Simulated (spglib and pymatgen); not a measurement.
Simulated powder pattern, Co Kα, λ = 1.79026 Å (kinematic, ideal powder, no thermal factors, no anomalous dispersion; the 14 strongest lines at most, above 1 %, up to 2θ = 90°):

| 2θ (°) | I/Imax (%) |
|---|---|
| 16.42 | 5.5 |
| 33.07 | 31 |
| 33.18 | 26 |
| 37.13 | 100 |
| 47.55 | 39 |
| 50.72 | 3.6 |
| 59.06 | 30 |
| 61.89 | 26 |
| 69.38 | 4.0 |
| 69.45 | 21 |
| 71.86 | 16 |
| 79.10 | 8.9 |
| 79.29 | 10 |
| 81.54 | 6.1 |

Task: Pick the candidate that matches the pattern.
A. HoRu3C, Pm-3m (No. 221), a = b = c = 4.1281 Å, α = β = γ = 90.00°
B. Ho2CF2, P-3m1 (No. 164), a = b = 3.6320 Å, c = 6.2698 Å, α = β = 90.00°, γ = 120.00°
C. Ho3AlC, Pm-3m (No. 221), a = b = c = 4.8381 Å, α = β = γ = 90.00°
D. HoOF, R-3m, hexagonal axes (No. 166), a = b = 3.7672 Å, c = 18.7726 Å, α = β = 90.00°, γ = 120.00°

Result: B, Ho2CF2, P-3m1 (No. 164), a = b = 3.6320 Å, c = 6.2698 Å, α = β = 90.00°, γ = 120.00°

Other candidates: Ho3AlC, DFT-relaxed, Materials Project mp-29677; HoRu3C, DFT-relaxed, Materials Project mp-1206820; HoOF, DFT-relaxed, Materials Project mp-1072114.

The structure is the DFT-relaxed one (GGA, GGA+U or r2SCAN) of Materials Project entry mp-9006. By spglib and pymatgen, symprec 0.01 Å.
